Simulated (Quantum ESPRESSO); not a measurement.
```xyz
18
Lattice="0.0000 4.4275 4.2960 4.4275 0.0000 4.2960 4.4275 4.4275 0.0000" Properties=species:S:1:pos:R:3 pbc="T T T"
Na     0.0000     0.0000     0.0000
In     4.4275     4.4275     4.2960
H      2.8073     2.8073     1.5530
H      6.0477     6.0477     7.0391
H      6.0477     7.2349     5.8490
H      2.8073     1.6202     2.7431
H      1.6202     1.6202     1.5530
H      7.2349     7.2349     7.0391
H      7.2349     6.0477     5.8490
H      1.6202     2.8073     2.7431
N      2.2138     2.2138     2.1480
N      6.6413     6.6413     6.4440
F      4.4275     4.4275     2.2059
F      4.4275     4.4275     6.3862
F      2.3027     4.4275     4.2960
F      6.5524     4.4275     4.2960
F      4.4275     2.3027     4.2960
F      4.4275     6.5524     4.2960
```
The cell was made here from a computed Materials Project entry: strained by -2 % along the cube axis and by +1 % across it, atoms relaxed (PBE without dispersion, pw.x of a modified build of Quantum ESPRESSO, symmetry kept). The parent is NaInH8(NF3)2 in Fm-3m; whether this form has been observed was not checked. Stability against distortions was not tested.

A lattice sum over point charges, one formal value an element (Na +1, In +3, H +1, N -3, F -1), with no Sternheimer factor, costs far less than a self-consistent run. Taken along the main axis of each site's self-consistent tensor, it gives:

| site | V along that axis, point charges (a.u.) |
|---|---|
| Na (atom 1) | -0.007 |
| In (atom 2) | -0.003 |
| H (atoms 3, 4, 5, 6, 7, 8, …) | -0.724 |
| F1 (atoms 13, 14) | 0.093 |
| F2 (atoms 15, 16, 17, 18) | 0.085 |

Q: How do the values of PBE PAW (JTH datasets; density from pw.x of Quantum ESPRESSO, gradients reconstructed from it by a script) compare?

A: 
```tsv
site	Vzz, PAW (a.u.)	PAW over point charges
Na	-0.063	8.7
In	-0.229	–
H	0.317	-0.4
F1	0.842	9.0
F2	0.829	9.8
```
Along that axis the sign differs on H.  Cores are frozen. Against all-electron runs on small test molecules, this scheme's |Vzz| missed by −17 % on In, −3 to +1 % on H, −6 to +4 % (−29 % in KF) on F. Na had no test against all-electron runs. Spin–orbit coupling is left out, a limit on In.
